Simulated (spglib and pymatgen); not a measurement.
Space group I4/mcm (No. 140); a = b = 6.303 Å, c = 5.633 Å, α = β = γ = 90.00°

```tsv
atom	site	symmetry	x	y	z
Mg	8h	m.2m	0.1811	0.3189	0.0000
Pt	4a	422	0.0000	0.0000	0.2500
```

**Question.** List the strongest reflections for Cu Kα radiation (λ = 1.54184 Å).

**Answer.** Simulated powder pattern, Cu Kα, λ = 1.54184 Å (kinematic, ideal powder, no thermal factors, no anomalous dispersion; the 30 strongest lines at most, above 1 %, up to 2θ = 90°):

```tsv
2θ (°)	d (Å)	I/Imax (%)	hkl
19.92	4.457	100	(110)
28.32	3.152	33	(200)
31.77	2.816	9.6	(002)
35.61	2.521	3.5	(211)
37.78	2.381	50	(112)
40.48	2.229	23	(220)
43.07	2.100	43	(202)
45.51	1.993	33	(310)
52.35	1.748	14	(222)
56.56	1.627	23	(312)
58.58	1.576	5.9	(400)
62.52	1.486	3.1	(330)
63.00	1.475	1.0	(411)
66.32	1.409	9.4	(420)
66.38	1.408	3.5	(004)
68.19	1.375	9.0	(402)
70.08	1.343	7.0	(114)
71.84	1.314	11	(332)
73.68	1.286	4.8	(204)
75.41	1.260	12	(422)
77.16	1.236	5.0	(510)
80.72	1.190	6.4	(224)
84.18	1.150	12	(314)
85.85	1.132	11	(512)
87.55	1.114	2.3	(440)
```

The structure is the DFT-relaxed one (GGA, GGA+U or r2SCAN) of Materials Project entry mp-13208. By spglib and pymatgen, symprec 0.01 Å.
